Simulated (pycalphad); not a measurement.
Effect of Al content in Ti-Al

Computed with pycalphad from the COST 507 light-alloy database (1999), at 1 atm. These are 1990s assessments: newer ones move some temperatures and phases. Amounts are mole fractions of atoms. Diffusion is slow at the low end, where real alloys seldom reach equilibrium.

```tsv
alloy	liquidus (°C)	first solid	solidus (°C)	phases at 527 °C
Ti-29.85Al (at.%)	?	BCC_A2	?	?
Ti-39.8Al (at.%)	1638	BCC_A2	1587	ALM_D019 0.64, ALTI 0.36
Ti-79.6Al (at.%)	1355	AL3M_D022	665	AL3M_D022 0.81, FCC_A1 0.19
```

### Question
Fill in the missing entries.

### Answer

- Ti-29.85Al (at.%), liquidus (°C): 1698
- Ti-29.85Al (at.%), solidus (°C): 1689
- Ti-29.85Al (at.%), phases at 527 °C: ALM_D019 1.00

Database names, with the compositions (at.%) that they take in these runs: ALM_D019: Ti 60-70 Al 30-40; ALTI: Ti 50 Al 49; AL3M_D022: Al 74 Ti 25. FCC_A1 is fcc; BCC_A2 is bcc.
